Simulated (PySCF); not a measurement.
A structure optimised at PBE-D3(BJ)/def2-SVP, used in a PySCF frequency run:

```
Si
Br 1 2.2475
Br 1 2.2475 2 109.86
Br 1 2.2475 2 109.86 3 120.97
```
Charge 0, spin multiplicity 2.

Write its SMILES, formula and point group.

Br[Si](Br)Br, Br₃Si, C3v

What are its rotational constants (standard atomic weights)?

0.91173, 0.91173, 0.46730 GHz
